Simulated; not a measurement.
Bond stretch in SMILES CC (C₂H₆). The C1–H8 bond (C1 also carries C, H, H; H8 carries nothing else) is stretched with both fragments frozen at the PBE0/def2-TZVP optimised geometry.

Methods: RKS-PBE = unnamed code with restricted PBE/cc-pVTZ; UKS-PBE = unrestricted PBE/cc-pVTZ run with an electronic-structure code; NEVPT2 = SC NEVPT2 on CASSCF(2,2)/cc-pVTZ, frozen core run with an electronic-structure code; UCCSD(T) = unnamed code with CCSD(T) on UHF/cc-pVTZ, frozen core; MRCISD+Q = FIC MRCISD+Q on CASSCF(2,2)/cc-pVTZ, frozen core run with an electronic-structure code.

Cost and agreement with MRCISD+Q over the 22 points of the scan, with MRCISD+Q as yardstick. Costs are rough ratios of core time on shared cores, each with its mean field (Kohn-Sham runs search longer for lower solutions than correlated ones do); the miss is the largest difference from MRCISD+Q of the curve after the mean shift, in kJ/mol.

Which is the cheapest of these levels that stays within 11 kJ/mol of MRCISD+Q?

UKS-PBE.

```csv
level,relative cost,largest difference
RKS-PBE,1,98.5
UKS-PBE,2,8.6
NEVPT2,7,5.2
UCCSD(T),30,13.8
```

Costs within a factor of two of each other count as equal.

The restricted form behind RKS-PBE keeps the bonding electrons paired and can't separate into open-shell fragments. The unrestricted determinant behind UKS-PBE is spin-contaminated at 2.40 to 3.79 Å (<S²> up to 1.0, against 0.00 for a pure singlet). The unrestricted determinant behind UCCSD(T) is spin-contaminated at 1.80 to 3.79 Å (<S²> up to 1.0, against 0.00 for a pure singlet).
